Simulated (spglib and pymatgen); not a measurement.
Space group I-43d (No. 220); a = 9.5531 Å, b = 9.5531 Å, c = 9.5531 Å, α = 90.00°, β = 90.00°, γ = 90.00°

```json
[
 {"atom": "Ce", "site": "16c", "symmetry": ".3.", "x": "0.1776", "y": "0.1776", "z": "0.1776"},
 {"atom": "Sb", "site": "12b", "symmetry": "-4..", "x": "0.1250", "y": "0.5000", "z": "0.2500"}
]
```

### Question
How many optical modes are there at Γ, of which symmetry, and which show in IR and Raman spectra?

### Answer
Point group -43m, 14 atoms in the primitive cell, 42 modes. Γ = A1 + 2A2 + 3E + 5T1 + 6T2. Acoustic: T2. IR active: 5T2. Raman active: A1 + 3E + 5T2. Silent: 2A2 + 5T1. (Labels as in phonopy's character tables, standard setting.)

The structure is the DFT-relaxed one (GGA, GGA+U or r2SCAN) of Materials Project entry mp-20680. Analysis: spglib and pymatgen, 0.01 Å.
